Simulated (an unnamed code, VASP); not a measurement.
**CuF3: VASP beside the unnamed code**

Wanted: the spread between two codes on one cell, functional and k mesh. The cell is taken from a series of runs on this material, whose earlier steps may have relaxed, scaled, displaced or heated it; both programs get it as it stands.

Program: the unnamed code. Level of theory: plane waves, with VASP 6.6.1 beside it; PBEsol. Results are calculated unless marked as measured.

### Step 1. The structure

The cell holds 8 atoms: 2 Cu and 6 F. Its edges and angles: a = 5.159 Å, b = 5.159 Å, c = 28.291 Å, α = 90.0°, β = 90.0°, γ = 120.0°. Vacuum lies along c.

### Step 2. The unnamed code: single point, PBEsol, pair 1

The unnamed code runs on its default PAW (the set named soft_2) files.

A single point takes one fixed geometry, so differences don't come from the geometry; what else differs is listed under the comparison.

input.yaml

```yaml
crystal:
  lattice:
    - [-2.10606446, -2.10606446, 4.21212892]
    - [4.21212892, -2.10606446, -2.10606446]
    - [16.33393194, 16.33393194, 16.33393194]
  atoms:
    - { symbol: Cu, position: [0.3333333333, 0.6666666667, 0.3224606945] }
    - { symbol: Cu, position: [0.6666666667, 0.3333333333, 0.3224606945] }
    - { symbol: F, position: [0.3745621779, 0.0, 0.3573881492] }
    - { symbol: F, position: [0.0, 0.3745621779, 0.3573881492] }
    - { symbol: F, position: [0.6254378221, 0.6254378221, 0.3573881492] }
    - { symbol: F, position: [0.6254378221, 0.0, 0.2875332397] }
    - { symbol: F, position: [0.0, 0.6254378221, 0.2875332397] }
    - { symbol: F, position: [0.3745621779, 0.3745621779, 0.2875332397] }
  periodic: [true, true, false]
kpoints:
  mp_grid: { grid: [6, 6, 1] }
  band_path:
    path:
      - [0.0, 0.0, 0.0]
      - [0.5, 0.0, 0.0]
      - [0.33333333, 0.33333333, 0.0]
      - [0.0, 0.0, 0.0]
    npoints: 10
hamiltonian:
  xc: pbesol
scf:
  occupations: { method: gaussian, width: 0.08 }
  n_extra_bands: 24
  max_iter: 150
  lower_state_search: "off"
output:
  eigenvalues: true
  forces: true
  stress: true
  fatbands: true
  write_density: true
  write_potential: true
  elf: true
  volumetric_format: npy
```

Launch:

```sh
$ dft run input.yaml --threads 8 --pin off --max-ram 14745MiB --backend cpu --events-out ev --progress --plain --runs-dir out
```

Numbers of over 12 decimals in the logs are rounded to 6 here.

The log of the run:

```text
scf.n_extra_bands = 24 over 40 filled bands (N_el = 80.0): the run solves 64 bands
Engine: dft, aarch64-unknown-linux-gnu
Pseudopotentials: kind: paw
Pseudopotential: Cu, paw, valence charge 19, recommended cutoff 420 eV (normal), Cu.paw
Pseudopotential: F, paw, valence charge 7, recommended cutoff 420 eV (normal), F.paw
Functional definition: PBEsol
  exchange = pbesol_x
  correlation = pbesol_c
Crystal: 8 atoms, lattice volume = 652.044 Å³
Basis set: ecut = 420 eV, 12773 PW (Γ), exchange–correlation on 72×72×384 points (8 copies of the dense FFT grid, shifted against one another)
Bands: 64, of which v1, the nominal top of the filled ones, is band 40 counted from 1 (39 counted from 0)
Symmetry: 12 space group operations
Space group: P-31m (ITA 162), of the structure as read, at distance tolerance 8.7e-5 Å
k-points: 7 of 36
Non-local potential: Cu, projectors of the file, l = 0: 3, l = 1: 2, l = 2: 3, l = 3: 1
Non-local potential: F, projectors of the file, l = 0: 2, l = 1: 2, l = 2: 1
PAW form: soft (Blöchl's): semilocal exchange-correlation on the pseudo side does not see the compensation charge
PAW frozen core: Cu, regenerated for the run's functional, and the local potential with it (the file was generated under x = pbe(κ = 0.804, μ = 0.219515), c = pbe(β = 0.066725))
PAW frozen core: F, regenerated for the run's functional, and the local potential with it (the file was generated under x = pbe(κ = 0.804, μ = 0.219515), c = pbe(β = 0.066725))
PAW one-centre angular grid: Cu, 590 points (default); XC on 64 Gauss nodes
PAW one-centre angular grid: F, 110 points (default); XC on 64 Gauss nodes
Initial density: superposition of atomic densities (neutral atoms: chi_scale 0, normalization atom), corrected by the library's trained network
Initial wavefunctions: pseudopotential atomic-orbital guess
Functional: x = pbesol(κ = 0.804, μ = 0.123457), c = pbesol(β = 0.046)
SCF iter   1: F=—  HF=-17973.182122 eV  |F-HF|=—  |Δ(HF+E_count)|=         —  Δρ=9.07e-3  dr2=1.82e-1  ethr=1.77e-3  ⟨swp⟩=7.6  Hψ=2304  notcnv=0  defer=87
preconditioner: auto → LDOS  [insulator: Δε(μ)=0.122 eV  Ē_g=17.238 eV  σ=0.080 eV  W_gap=0.59  n_scr=82 (ndim 8)  ℏωp=11.6 eV  f_vac=0.838  D(μ)=4.32/eV (n_scr^D=8)  ε∞_Penn≈1.5  β→1.0]
SCF iter   2: F=—  HF=-17973.176695 eV  |F-HF|=—  |Δ(HF+E_count)|=   5.43e-3  Δρ=6.46e-3  dr2=1.25e-1  ethr=2.28e-4  ⟨swp⟩=3.0  Hψ=944  notcnv=0  defer=112
SCF iter   3: F=—  HF=-17973.125332 eV  |F-HF|=—  |Δ(HF+E_count)|=   5.14e-2  Δρ=2.41e-3  dr2=2.37e-2  ethr=1.56e-4  ⟨swp⟩=2.9  Hψ=712  notcnv=0  defer=112
SCF iter   4: F=—  HF=-17973.120859 eV  |F-HF|=—  |Δ(HF+E_count)|=   4.47e-3  Δρ=1.60e-3  dr2=1.13e-2  ethr=2.97e-5  ⟨swp⟩=2.0  Hψ=574  notcnv=0  defer=112
SCF iter   5: F=—  HF=-17973.119040 eV  |F-HF|=—  |Δ(HF+E_count)|=   1.82e-3  Δρ=8.49e-4  dr2=3.61e-3  ethr=1.41e-5  ⟨swp⟩=1.9  Hψ=461  notcnv=0  defer=112
SCF iter   6: F=—  HF=-17973.119767 eV  |F-HF|=—  |Δ(HF+E_count)|=   7.27e-4  Δρ=1.41e-4  dr2=5.62e-5  ethr=4.51e-6  ⟨swp⟩=2.3  Hψ=493  notcnv=0  defer=112
SCF iter   7: F=—  HF=-17973.120447 eV  |F-HF|=—  |Δ(HF+E_count)|=   6.80e-4  Δρ=3.48e-5  dr2=4.01e-6  ethr=7.02e-8  ⟨swp⟩=3.3  Hψ=933  notcnv=0  defer=112
iter 8 met the thresholds in force, and the SCF goes on: an eigenvalue changes by 11.06 meV, over its tolerance of 10.00 meV (output.eigenvalues, Limitations)
SCF iter   8: F=-17973.120467 eV  HF=-17973.120466 eV  |F-HF|=3.50e-7  |Δ(HF+E_count)|=   1.94e-5  Δρ=5.22e-6  dr2=7.87e-8  ethr=1.25e-10  ⟨swp⟩=36.7  Hψ=6255  notcnv=0
SCF iter   9: F=-17973.120467 eV  HF=-17973.120467 eV  |F-HF|=3.33e-8  |Δ(HF+E_count)|=   4.18e-7  Δρ=6.94e-7  dr2=1.82e-9  ethr=9.84e-11  ⟨swp⟩=15.9  Hψ=3482  notcnv=0
SCF 1 converged in 9 iterations: F = -17973.120467 eV  dr2 = 1.82e-9
  greatest PAW one-centre occupation: 1.000 electrons in one spin orbital (limit 2), on the Cu atom at site 1 (counted from 0), in its partial waves of l = 0
NSCF: frozen V_eff on 31 k-points
WARN: The output density's exchange-correlation potential varies sharply where the density is thin. Do not read a vacuum level from v_tot or v_xc, or from such a field of the output density. On a cell that repeats whose density bears no net charge and no dipole along the vacuum's axis use v_es (v_loc + v_h of the components); under efield.dipole_correction with no amplitude use v_es + v_field, which holds any externa [...]
SCF converged after 9 iterations
an eigenvalue changed by more than its tolerance at an iteration that met the thresholds in force, so the SCF went on 1 time: the last check found none over its tolerance
Free energy (F): -17973.120467 eV
Harris-Foulkes:  -17973.120467 eV  (|F-HF|=3.33e-8)
Internal energy: -17973.100673 eV  (E = F + TS)
E sigma→0 (E₀):  -17973.110570 eV
Entropy (-TS):   -0.019794 eV (-2.474 meV/atom)
Fermi energy:    -8.800514 eV
--- Per-component energies (eV) ---
  E_band       = -2414.218639
  E_kinetic    = 1813.918252
  E_local      = -168998.319977  (includes V_loc(G=0)·N_el)
  E_nonlocal   = 1202.482875
  E_hartree    = 82817.824823
  E_xc         = -642.997804
  E_vxc        = -830.069724  (∫ρ·V_xc dr)
  E_paw        = -4384.433551  (= ΣΔE_a)
  E_vpaw       = -1237.886617  (= ΣTr[D̂ρ^β])
  E_aug_tail   = 0.012419  (compensation charges beyond the density's cutoff)
  E_ewald      = 70217.745229
  E_core_change = 0.667060  (= ΣΔE_core)
  E_smearing   = -0.019794  (= −TS)
  E_closure    = 0.000000  (closes the sum)
  Σ components = -17973.120467   (vs F -17973.120467, Δ=0.00e0)
--- Forces (eV/Å), atoms counted from 1 ---
  atom   1  Cu     0.00000000     0.00000000     0.00000000
  atom   2  Cu    -0.00000000    -0.00000000    -0.00000000
  atom   3  F      0.00558905     0.00558905     0.00139204
  atom   4  F      0.00139204     0.00558905     0.00558905
  atom   5  F      0.00558905     0.00139204     0.00558905
  atom   6  F     -0.00558905    -0.00558905    -0.00139204
  atom   7  F     -0.00139204    -0.00558905    -0.00558905
  atom   8  F     -0.00558905    -0.00139204    -0.00558905
  max |Σ_I F_I| component: 5.20e-18 eV/Å
--- 2D stress c σ (N/m, compression-positive) ---
        0.016402      -0.008201      -0.008201
       -0.008201       0.016402      -0.008201
       -0.008201      -0.008201       0.016402
  P = ½ c Tr σ = 0.0246 N/m
--- Band table (eV; the first three rows and the last of 7) ---
  k-point 0: bands = [... 36 lower, -10.0912, -10.0912, -8.8912, -8.8912, -8.4815, -8.4815, -2.1536, -0.4799 (-0.4809°), ... 20 higher]
  k-point 1: bands = [... 36 lower, -10.0014, -9.9892, -8.9056, -8.8979, -8.5488, -8.4745, -1.8385, -0.2662 (-0.2672°), ... 20 higher]
  k-point 2: bands = [... 36 lower, -9.9761, -9.8530, -8.9440, -8.9324, -8.6325, -8.4665, -0.9974 (-0.9974°), 0.3551 (0.3541°), ... 20 higher]
  k-point 6: bands = [... 36 lower, -10.0290, -9.9068, -9.0189, -8.8224, -8.8224, -8.3720, 0.5918 (0.5919°), 0.5918 (0.5919°), ... 20 higher]
  ° read free of the cell's end (the report's vacuum.weakly_bound_levels)
  °? not known for the slab's own: over its row's bound_up_to_ev there, or no deeper under its free states than its continued_xc_part_ev in size
```

Wall time 15 s (8 threads of Arm Neoverse V1, shared host); peak memory 1.9 GiB.

In the SCF lines HF is the Harris–Foulkes energy and dr2 the Hartree energy of the density residual, in eV; the loop may stop once dr2 is under the threshold and the program's other checks hold. Hψ counts applications of the Hamiltonian.

### Step 3. VASP: single point, PBEsol, pair 1

The same cell, functional, mesh and smearing now go to VASP, with its own data sets.

Lines of VASP's logs that name or quote its potential files are left out.

INCAR

```
SYSTEM = CuF3
PREC = Accurate
ENCUT = 520
EDIFF = 1E-06
NELM = 120
ISMEAR = 0
SIGMA = 0.08
LREAL = .FALSE.
ALGO = Normal
GGA = PS
NBANDS = 40
LASPH = .TRUE.
LORBIT = 11
LWAVE = .FALSE.
LCHARG = .FALSE.
ISIF = 2
LDIPOL = .TRUE.
IDIPOL = 3
DIPOL = 0.5 0.5 0.322
LVHAR = .TRUE.
GGA_COMPAT = .FALSE.
NELMDL = -8
KPAR = 2
```

POSCAR

```
CuF3
1.0
   -2.1060644600     -2.1060644600      4.2121289200
    4.2121289200     -2.1060644600     -2.1060644600
   16.3339319400     16.3339319400     16.3339319400
Cu F
2 6
Direct
    0.3333333333      0.6666666667      0.3224606945
    0.6666666666      0.3333333334      0.3224606945
    0.3745621779      0.0000000000      0.3573881492
    1.0000000000      0.3745621779      0.3573881492
    0.6254378221      0.6254378221      0.3573881492
    0.6254378221      0.0000000000      0.2875332397
    1.0000000000      0.6254378221      0.2875332397
    0.3745621779      0.3745621779      0.2875332397
```

KPOINTS

```
Automatic mesh
0
Gamma
6 6 1
0 0 0
```

PAW data sets: Cu and F (PBE family, release 64).

Launch:

```sh
$ mpirun -np 2 vasp_std
```

The log of the run:

```text
[banner, memory and clock lines left out]
running    2 mpi-ranks, on    1 nodes
 distrk:  each k-point on    1 cores,    2 groups
 distr:  one band on    1 cores,    1 groups

 POSCAR found type information on POSCAR CuF
 POSCAR found :  2 types and       8 ions
|                                                                             |
|               ----> ADVICE to this user running VASP <----                  |
|                                                                             |
|     You enforced a specific xc type in the INCAR file but a different       |
|     [... a line on the potential file left out ...]
|     I HOPE YOU KNOW WHAT YOU ARE DOING!                                     |
|                                                                             |

 LDA part: xc-table for (Slater+PW92), standard interpolation
 POSCAR, INCAR and KPOINTS ok, starting setup
 FFT: planning ... GRIDC
 FFT: planning ... GRID_SOFT
 FFT: planning ... GRID
 WAVECAR not read
 entering main loop
       N       E                     dE             d eps       ncg     rms          rms(c)
DAV:   1     0.771844832109E+03    0.77184E+03   -0.23094E+04   560   0.124E+03
DAV:   2     0.160274064197E+03   -0.61157E+03   -0.52926E+03   672   0.321E+02
DAV:   3    -0.298479233242E+02   -0.19012E+03   -0.18300E+03   864   0.202E+02
DAV:   4    -0.427654975009E+02   -0.12918E+02   -0.12694E+02   680   0.674E+01
DAV:   5    -0.432096968917E+02   -0.44420E+00   -0.44322E+00   808   0.124E+01
DAV:   6    -0.432243546707E+02   -0.14658E-01   -0.14657E-01   720   0.186E+00
DAV:   7    -0.432246311632E+02   -0.27649E-03   -0.27648E-03   792   0.291E-01
DAV:   8    -0.432246361838E+02   -0.50206E-05   -0.50202E-05   664   0.420E-02    0.232E+01
DAV:   9    -0.365629828779E+02    0.66617E+01   -0.98531E+01   856   0.170E+02    0.196E+01
DAV:  10    -0.299483616179E+02    0.66146E+01   -0.21306E+01   776   0.131E+02    0.477E+00
DAV:  11    -0.300451275026E+02   -0.96766E-01   -0.44146E+00   864   0.192E+01    0.293E+00
DAV:  12    -0.299110329182E+02    0.13409E+00   -0.17216E-01   912   0.117E+01    0.477E-01
DAV:  13    -0.299152521493E+02   -0.42192E-02   -0.61451E-02   816   0.277E+00    0.248E-01
DAV:  14    -0.299153312031E+02   -0.79054E-04   -0.33063E-03   856   0.541E-01    0.122E-01
[...]
DAV:  20    -0.299167018169E+02   -0.16509E-04   -0.84143E-06   664   0.714E-02    0.422E-03
DAV:  21    -0.299167111177E+02   -0.93008E-05   -0.29977E-06   480   0.274E-02    0.329E-03
DAV:  22    -0.299167156226E+02   -0.45048E-05   -0.22045E-06   440   0.319E-02    0.208E-03
DAV:  23    -0.299167199626E+02   -0.43400E-05   -0.92964E-07   360   0.195E-02    0.755E-04
DAV:  24    -0.299167217098E+02   -0.17472E-05   -0.52529E-07   376   0.809E-03    0.791E-04
DAV:  25    -0.299167242309E+02   -0.25212E-05   -0.29431E-07   344   0.120E-02    0.873E-04
DAV:  26    -0.299167255352E+02   -0.13042E-05   -0.11031E-07   352   0.852E-03    0.238E-04
DAV:  27    -0.299167261490E+02   -0.61382E-06   -0.81018E-08   352   0.342E-03
   1 F= -.29916726E+02 E0= -.29905975E+02  d E =-.215031E-01
```

Hardware: 2 MPI ranks of Intel Xeon Platinum 8259CL at 2.50GHz (Skylake/Cascade Lake), shared host.

Parts of OUTCAR (step 3):

```text
ion  position               nearest neighbor table
   1  0.333  0.667  0.322-   3 1.90   4 1.90   5 1.90   7 1.90   6 1.90   8 1.90
   2  0.667  0.333  0.322-   5 1.90   3 1.90   4 1.90   8 1.90   7 1.90   6 1.90
   3  0.375  0.000  0.357-   1 1.90   2 1.90
   4  0.000  0.375  0.357-   1 1.90   2 1.90
   5  0.625  0.625  0.357-   2 1.90   1 1.90
   6  0.625  0.000  0.288-   1 1.90   2 1.90
   7  0.000  0.625  0.288-   1 1.90   2 1.90
   8  0.375  0.375  0.288-   2 1.90   1 1.90

  LATTYP: Found a hexagonal cell.
 ALAT       =     5.1587832924
 C/A-ratio  =     5.4840838244

 Subroutine GETGRP returns: Found 12 space group operations
 (whereof  6 operations were pure point group operations)

The static configuration has the point symmetry C_3v.
 The point group associated with its full space group is D_3d.

 Found      7 irreducible k-points:

   k-points           NKPTS =      7   k-points in BZ     NKDIM =      7   number of bands    NBANDS=     40

   dimension x,y,z NGX =    40 NGY =   40 NGZ =  210
   dimension x,y,z NGXF=    80 NGYF=   80 NGZF=  420

   ENCUT  =  520.0 eV  38.22 Ry    6.18 a.u.   9.59  9.59 52.60*2*pi/ulx,y,z

   NELECT =      64.0000    total number of electrons

 k-points in reciprocal lattice and weights: Automatic mesh
   0.00000000  0.00000000  0.00000000       0.028
   0.16666667  0.00000000  0.00000000       0.167
   0.33333333  0.00000000  0.00000000       0.167
   0.50000000  0.00000000  0.00000000       0.083
   0.16666667  0.16666667  0.00000000       0.167
   0.33333333  0.16666667 -0.00000000       0.333
   0.33333333  0.33333333  0.00000000       0.056

 dipolmoment          -0.000003     -0.000003     -0.000003 electrons x Angstroem

 average (electrostatic) potential at core
       1 -79.1119       2 -79.1119       3 -85.6096       4 -85.6096       5 -85.6096
       6 -85.6096       7 -85.6096       8 -85.6096

 E-fermi :  -7.7258

 k-point     1 :       0.0000    0.0000    0.0000
  band No.  band energies     occupation
    ...
     28      -9.0479      2.00000
     29      -8.9962      2.00000
     30      -8.9962      2.00000
     31      -7.8114      1.86983
     32      -7.8114      1.86981
     33      -7.4136      0.00000
     34      -7.4136      0.00000
     35      -0.9974      0.00000
     36       0.6872      0.00000
     37       1.1320      0.00000
    ...

 k-point     2 :       0.1667    0.0000    0.0000
  band No.  band energies     occupation
    ...
     28      -9.0759      2.00000
     29      -8.9090      2.00000
     30      -8.8957      2.00000
     31      -7.8257      1.92249
     32      -7.8190      1.90045
     33      -7.4808      0.00001
     34      -7.4069      0.00000
     35      -0.6816      0.00000
     36       0.9008      0.00000
     37       1.3412      0.00000
    ...

 k-point     3 :       0.3333    0.0000    0.0000
  band No.  band energies     occupation
    ...
     28      -9.0738      2.00000
     29      -8.8874      2.00000
     30      -8.7626      2.00000
     31      -7.8671      1.98752
     32      -7.8522      1.97456
     33      -7.5630      0.00401
     34      -7.3994      0.00000
     35       0.1612      0.00000
     36       1.5218      0.00000
     37       1.9646      0.00000
    ...

  Total        0.3415937      0.3415937      0.3415937     -0.0515147     -0.0515147     -0.0515147
  in kB        0.8393514      0.8393514      0.8393514     -0.1265801     -0.1265801     -0.1265801
  external PRESSURE =       0.8393514 kB  Pullay stress =       0.0000000 kB

  energy-cutoff  :      520.00
  volume of cell :      652.04
      direct lattice vectors                 reciprocal lattice vectors
    -2.106064460 -2.106064460  4.212128920     0.000000000 -0.158273092  0.158273092
     4.212128920 -2.106064460 -2.106064460     0.158273092 -0.158273092  0.000000000
    16.333931940 16.333931940 16.333931940     0.020407415  0.020407415  0.020407415

 POSITION                                       TOTAL-FORCE (eV/Angst)
 -----------------------------------------------------------------------------------
      7.37312      3.16099      5.26705         0.000000      0.000000      0.000000
      5.26705      3.16099      7.37312         0.000000      0.000000      0.000000
      5.04870      5.04870      7.41526         0.076371      0.076371      0.006184
      7.41526      5.04870      5.04870         0.006184      0.076371      0.076371
      7.15477      3.20313      7.15477         0.076371      0.006184      0.076371
      3.37934      3.37934      7.33097        -0.076371     -0.076371     -0.006184
      7.33097      3.37934      3.37934        -0.006184     -0.076371     -0.076371
      5.48540      3.11884      5.48540        -0.076371     -0.006184     -0.076371
 -----------------------------------------------------------------------------------
    total drift:                                0.000117      0.000117      0.000117

  FREE ENERGIE OF THE ION-ELECTRON SYSTEM (eV)
  ---------------------------------------------------
  free  energy   TOTEN  =       -29.9167261490 eV

  energy  without entropy=      -29.8952230610  energy(sigma->0) =      -29.90597460

 vacuum level on the upper side and lower side of the slab         1.163         1.163

 total charge
# of ion       s       p       d       tot
------------------------------------------
    1        0.365   0.494   8.920   9.779
    2        0.365   0.494   8.920   9.779
    3        1.745   4.272   0.000   6.017
    4        1.745   4.272   0.000   6.017
    5        1.745   4.272   0.000   6.017
    6        1.745   4.272   0.000   6.017
    7        1.745   4.272   0.000   6.017
    8        1.745   4.272   0.000   6.017
--------------------------------------------------
tot         11.201  26.621  17.839  55.661

[... 3 further parts left out ...]
```

This run has no spin polarisation, so a moment on Cu, if there is one, isn't seen.

### Step 4. Differences

Known differences besides the potentials themselves: the unnamed code cuts the interaction across the vacuum, VASP repeats the sheet with a dipole correction (LDIPOL); the data sets hold 80 valence electrons in the unnamed code (on its default PAW (the set named soft_2) files) and 64 in VASP; the cutoff is 420 eV in the unnamed code and 520 eV in VASP; the unnamed code makes its cores anew for this functional, VASP keeps those of its PBE data sets. Total energies have different zeros and are not compared.

Forces (eV/Å; atoms numbered as in POSCAR):

```csv
atom,"unnamed code x, y, z","VASP x, y, z"
Cu1,"0.000, 0.000, 0.000","0.000, 0.000, 0.000"
Cu2,"0.000, 0.000, 0.000","0.000, 0.000, 0.000"
F3,"0.006, 0.006, 0.001","0.076, 0.076, 0.006"
F4,"0.001, 0.006, 0.006","0.006, 0.076, 0.076"
F5,"0.006, 0.001, 0.006","0.076, 0.006, 0.076"
F6,"-0.006, -0.006, -0.001","-0.076, -0.076, -0.006"
F7,"-0.001, -0.006, -0.006","-0.006, -0.076, -0.076"
F8,"-0.006, -0.001, -0.006","-0.076, -0.006, -0.076"
```

The forces differ by 50 meV/Å r.m.s., where the r.m.s. force is 0.004 eV/Å in the unnamed code and 0.054 eV/Å in VASP: the atoms lie near their places of rest in the unnamed code, so a percentage would say little (all taken over all components). Where the cell holds vacuum, a pressure given here is an average over it and none of the material.

### Step 5. What the set-up changes

Further runs change the set-up of one program: the unnamed code's method, potentials or start, or VASP's data sets, cutoff or form of LDA. The table gives that difference for each run.

```csv
run,r.m.s. force difference (meV/Å)
as above,50
VASP with the data sets Cu_sv_GW and F and a cutoff of 610 eV,18
```

[end of part 1 of 2]

[Lines on the potential files, build, host, timing and source positions are cut from VASP's logs without a mark.]

[Logs are printed without paths, hosts, clocks, repeated set-up lines and the standing remarks that a program may print on its own settings, such as how far it seeks lower states.]

[Hosts, paths, dates, database ids (printed as entryN), source tags and the programs' standing remarks are cut or masked in the printed files.]

[VASP runs that did not converge can be left out without a line of their own.]
